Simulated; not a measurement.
Relaxation of In(Me)3(NH3) (intended: bonds 9 C–H, 3 C–In, 3 H–N, 1 In–N; torsions set: C2-In1-C6-H7 = 60 deg, C2-In1-C10-H11 = 120 deg). Method: PBE0/def2-TZVP with def2 ECPs, restricted.

Input for the program:
```yaml
crystal:
  periodic: [false, false, false]
  atoms:
    - { symbol: In, position_ang: [-0.3574, 0.1894, 0.3047] }
    - { symbol: C, position_ang: [0.1223, 2.3219, -0.1581] }
    - { symbol: H, position_ang: [0.9636, 2.3841, -0.845] }
    - { symbol: H, position_ang: [0.3834, 2.8636, 0.7494] }
    - { symbol: H, position_ang: [-0.7304, 2.8178, -0.6185] }
    - { symbol: C, position_ang: [0.4629, -0.7447, 2.1593] }
    - { symbol: H, position_ang: [0.1229, -0.2133, 3.0472] }
    - { symbol: H, position_ang: [1.5519, -0.7334, 2.1483] }
    - { symbol: H, position_ang: [0.1367, -1.7809, 2.2377] }
    - { symbol: C, position_ang: [-2.0497, -0.8074, -0.7594] }
    - { symbol: H, position_ang: [-1.6931, -1.6704, -1.3188] }
    - { symbol: H, position_ang: [-2.5252, -0.1208, -1.4581] }
    - { symbol: H, position_ang: [-2.8016, -1.1504, -0.0526] }
    - { symbol: N, position_ang: [1.4135, -0.741, -1.1985] }
    - { symbol: H, position_ang: [1.5331, -1.7367, -1.0444] }
    - { symbol: H, position_ang: [2.3009, -0.2816, -1.0221] }
    - { symbol: H, position_ang: [1.1659, -0.5958, -2.1714] }
basis:
  gaussian: { orbitals: def2-TZVP }
hamiltonian:
  xc: pbe0
magnetization:
  spin_polarized: false
relax:
  f_tol: 0.004
  max_steps: 150
  escape_saddle: false
```

Output:

```
[...]
these checks for a lower state are left out or cut short: starts, cluster_reference, orbital_swaps, neighbouring_geometries, increment
integrals: 0.21 GiB planned
1704 factors; their error is unknown
mean field: 1.72 GiB planned
mean field -9966.99952420 eV, -366.2804766393 hartree, gradient 2.2e-5 eV, S^2 0.000000; 0 other end points of the search recorded, 0 dependent functions left out
the calculation of the forces begins
reference -9966.99956533 eV, -366.2804781511 hartree; 29, 29 occupied and 217, 217 virtual orbitals, 1704 factors
relax step  50: F+E_penalty+E_count = -9966.99952420 eV  Δ(F+E_penalty+E_count) = -1.540e-4 eV  max|allowed force component| = 1.940e-2 eV/Å  Δτ_max = 0.0045 Å  (31 SCF iters, accepted)
these checks for a lower state are left out or cut short: starts, cluster_reference, orbital_swaps, neighbouring_geometries, increment
integrals: 0.21 GiB planned
1704 factors; their error is unknown
mean field: 1.72 GiB planned
mean field -9966.99959708 eV, -366.2804793178 hartree, gradient 2.2e-5 eV, S^2 0.000000; 0 other end points of the search recorded, 0 dependent functions left out
the calculation of the forces begins
reference -9966.99963822 eV, -366.2804808296 hartree; 29, 29 occupied and 217, 217 virtual orbitals, 1704 factors
relax step  51: F+E_penalty+E_count = -9966.99959708 eV  Δ(F+E_penalty+E_count) = -7.289e-5 eV  max|allowed force component| = 1.082e-3 eV/Å  Δτ_max = 0.0126 Å  (30 SCF iters, accepted)
these checks for a lower state are left out or cut short: starts, cluster_reference, orbital_swaps, neighbouring_geometries, increment
integrals: 0.21 GiB planned
1704 factors; their error is unknown
mean field: 1.72 GiB planned
mean field -9966.99971399 eV, -366.2804836141 hartree, gradient 2.2e-5 eV, S^2 0.000000; 0 other end points of the search recorded, 0 dependent functions left out
the calculation of the forces begins
reference -9966.99975513 eV, -366.2804851261 hartree; 29, 29 occupied and 217, 217 virtual orbitals, 1704 factors
relax step  52: F+E_penalty+E_count = -9966.99971399 eV  Δ(F+E_penalty+E_count) = -1.169e-4 eV  max|allowed force component| = 3.319e-2 eV/Å  Δτ_max = 0.0495 Å  (29 SCF iters, accepted)
these checks for a lower state are left out or cut short: starts, cluster_reference, orbital_swaps, neighbouring_geometries, increment
integrals: 0.21 GiB planned
1704 factors; their error is unknown
mean field: 1.72 GiB planned
mean field -9966.99976129 eV, -366.2804853524 hartree, gradient 2.2e-5 eV, S^2 0.000000; 0 other end points of the search recorded, 0 dependent functions left out
the calculation of the forces begins
reference -9966.99980244 eV, -366.2804868644 hartree; 29, 29 occupied and 217, 217 virtual orbitals, 1704 factors
relax step  53: F+E_penalty+E_count = -9966.99976129 eV  Δ(F+E_penalty+E_count) = -4.730e-5 eV  max|allowed force component| = 3.790e-2 eV/Å  Δτ_max = 0.0308 Å  (29 SCF iters, accepted)
these checks for a lower state are left out or cut short: starts, cluster_reference, orbital_swaps, neighbouring_geometries, increment
integrals: 0.21 GiB planned
1704 factors; their error is unknown
mean field: 1.72 GiB planned
mean field evaluation 384: about -9966.9996 eV, gradient 4.6e-1 eV
mean field -9966.99984128 eV, -366.2804882919 hartree, gradient 2.2e-5 eV, S^2 0.000000; 0 other end points of the search recorded, 0 dependent functions left out
the calculation of the forces begins
reference -9966.99988243 eV, -366.2804898040 hartree; 29, 29 occupied and 217, 217 virtual orbitals, 1704 factors
relax step  54: F+E_penalty+E_count = -9966.99984128 eV  Δ(F+E_penalty+E_count) = -7.999e-5 eV  max|allowed force component| = 2.172e-2 eV/Å  Δτ_max = 0.0121 Å  (30 SCF iters, accepted)
these checks for a lower state are left out or cut short: starts, cluster_reference, orbital_swaps, neighbouring_geometries, increment
integrals: 0.21 GiB planned
1704 factors; their error is unknown
mean field: 1.72 GiB planned
mean field -9966.99989838 eV, -366.2804903904 hartree, gradient 2.2e-5 eV, S^2 0.000000; 0 other end points of the search recorded, 0 dependent functions left out
the calculation of the forces begins
reference -9966.99993953 eV, -366.2804919024 hartree; 29, 29 occupied and 217, 217 virtual orbitals, 1704 factors
relax step  55: F+E_penalty+E_count = -9966.99989838 eV  Δ(F+E_penalty+E_count) = -5.710e-5 eV  max|allowed force component| = 7.069e-3 eV/Å  Δτ_max = 0.0105 Å  (30 SCF iters, accepted)
these checks for a lower state are left out or cut short: starts, cluster_reference, orbital_swaps, neighbouring_geometries, increment
integrals: 0.21 GiB planned
1704 factors; their error is unknown
mean field: 1.72 GiB planned
mean field -9966.99993763 eV, -366.2804918328 hartree, gradient 2.2e-5 eV, S^2 0.000000; 0 other end points of the search recorded, 0 dependent functions left out
the calculation of the forces begins
reference -9966.99997877 eV, -366.2804933446 hartree; 29, 29 occupied and 217, 217 virtual orbitals, 1704 factors
relax step  56: F+E_penalty+E_count = -9966.99993763 eV  Δ(F+E_penalty+E_count) = -3.925e-5 eV  max|allowed force component| = 9.601e-3 eV/Å  Δτ_max = 0.0199 Å  (29 SCF iters, accepted)
these checks for a lower state are left out or cut short: starts, cluster_reference, orbital_swaps, neighbouring_geometries, increment
integrals: 0.21 GiB planned
1704 factors; their error is unknown
mean field: 1.72 GiB planned
mean field -9966.99988328 eV, -366.2804898355 hartree, gradient 2.2e-5 eV, S^2 0.000000; 0 other end points of the search recorded, 0 dependent functions left out
the calculation of the forces begins
reference -9966.99992442 eV, -366.2804913473 hartree; 29, 29 occupied and 217, 217 virtual orbitals, 1704 factors
relax step  57: F+E_penalty+E_count = -9966.99988328 eV  Δ(F+E_penalty+E_count) = +5.435e-5 eV  max|allowed force component| = 4.730e-2 eV/Å  Δτ_max = 0.0479 Å  (29 SCF iters, rejected (line search))
these checks for a lower state are left out or cut short: starts, cluster_reference, orbital_swaps, neighbouring_geometries, increment
integrals: 0.21 GiB planned
1704 factors; their error is unknown
mean field: 1.72 GiB planned
mean field evaluation 416: about -9967.0000 eV, gradient 2.2e-5 eV
mean field -9966.99997574 eV, -366.2804932333 hartree, gradient 2.2e-5 eV, S^2 0.000000; 0 other end points of the search recorded, 0 dependent functions left out
the calculation of the forces begins
reference -9967.00001687 eV, -366.2804947448 hartree; 29, 29 occupied and 217, 217 virtual orbitals, 1704 factors
relax step  58: F+E_penalty+E_count = -9966.99997574 eV  Δ(F+E_penalty+E_count) = -3.811e-5 eV  max|allowed force component| = 1.927e-3 eV/Å  Δτ_max = 0.0205 Å  (29 SCF iters, accepted)
integrals: 0.21 GiB planned
1704 factors; their error is unknown
mean field: 1.72 GiB planned
mean field -9966.99997574 eV, -366.2804932333 hartree, gradient 2.2e-5 eV, S^2 0.000000; 1 other end points of the search recorded, 0 dependent functions left out
the calculation of the forces begins
reference -9967.00001687 eV, -366.2804947448 hartree; 29, 29 occupied and 217, 217 virtual orbitals, 1704 factors
Total energy: -9967.00001687 eV, -366.2804947448 hartree
Atom 0 at    -0.323316     0.161608     0.260501 Å, force     0.001927    -0.000262     0.000321 eV/Å
Atom 1 at     0.130863     2.266236    -0.080883 Å, force    -0.001062     0.000085     0.000783 eV/Å
Atom 2 at     0.046107     2.526881    -1.138965 Å, force    -0.000163    -0.000304    -0.000194 eV/Å
Atom 3 at     1.138248     2.518582     0.259852 Å, force     0.000341    -0.000171     0.000082 eV/Å
Atom 4 at    -0.568655     2.901095     0.468814 Å, force     0.000617     0.000314    -0.000196 eV/Å
Atom 5 at     0.367715    -0.778233     2.102059 Å, force    -0.001512     0.000607     0.001230 eV/Å
Atom 6 at    -0.288673    -0.512714     2.934642 Å, force     0.000826    -0.000863     0.000717 eV/Å
Atom 7 at     1.376774    -0.449931     2.364127 Å, force    -0.000321     0.000351    -0.000499 eV/Å
Atom 8 at     0.366923    -1.868164     2.020138 Å, force    -0.000383     0.000401    -0.000735 eV/Å
Atom 9 at    -1.979741    -0.746653    -0.827339 Å, force    -0.000531    -0.000149     0.000198 eV/Å
Atom 10 at    -1.901407    -1.836794    -0.837359 Å, force     0.000108     0.000107     0.000080 eV/Å
Atom 11 at    -2.022634    -0.391547    -1.860154 Å, force     0.000125     0.000112     0.000030 eV/Å
Atom 12 at    -2.931627    -0.491928    -0.354498 Å, force     0.000447    -0.000175    -0.000529 eV/Å
Atom 13 at     1.451088    -0.726336    -1.169460 Å, force    -0.000952     0.000605     0.000222 eV/Å
Atom 14 at     2.044820    -1.365540    -0.653980 Å, force    -0.000425     0.000544    -0.000014 eV/Å
Atom 15 at     2.032615     0.021533    -1.529070 Å, force    -0.000099    -0.000257    -0.000863 eV/Å
Atom 16 at     1.060600    -1.227695    -1.958725 Å, force     0.001055    -0.000943    -0.000633 eV/Å
Dipole moment:     0.634907    -0.317921    -0.512093 e Å
```

Vibrations at the relaxed geometry, end of the output:

```
Atom 10 at    -1.901407    -1.836794    -0.837359 Å, force     0.000122     0.000122     0.000065 eV/Å
Atom 11 at    -2.022634    -0.391547    -1.860154 Å, force     0.000114     0.000135     0.000029 eV/Å
Atom 12 at    -2.931627    -0.491928    -0.354498 Å, force     0.000427    -0.000156    -0.000523 eV/Å
Atom 13 at     1.451088    -0.726336    -1.169460 Å, force    -0.000938     0.000608     0.000244 eV/Å
Atom 14 at     2.044820    -1.365540    -0.653980 Å, force    -0.000425     0.000521     0.000020 eV/Å
Atom 15 at     2.032615     0.021533    -1.529070 Å, force    -0.000143    -0.000200    -0.000866 eV/Å
Atom 16 at     1.060600    -1.227695    -1.958724 Å, force     0.001040    -0.000954    -0.000623 eV/Å
Dipole moment:     0.634907    -0.317922    -0.512094 e Å
Vibrations: 39.37 71.29 71.85 71.99 90.13 90.31 114.06 114.12 125.27 241.02 443.56 443.71 470.85 492.49 492.50 620.10 642.09 642.13 697.74 713.36 713.43 1136.48 1182.93 1182.96 1187.97 1450.01 1450.02 1451.81 1458.43 1458.44 1458.54 1659.26 1659.32 3040.13 3040.17 3041.59 3125.59 3125.60 3126.24 3126.29 3126.72 3126.79 3500.41 3627.04 3627.19 cm⁻¹, zero-point energy 3.891326 eV
```

Outcome: the intended bonds are there; minimum. Bonds are judged by distance (1.2 times the sum of covalent radii, 1.32 for bridging hydrogen, 1.5 where pieces are held stiffly; atoms across a flat four-ring of two O, N, S or halogen bridges, and doubly bridged s-block atoms, are not joined).
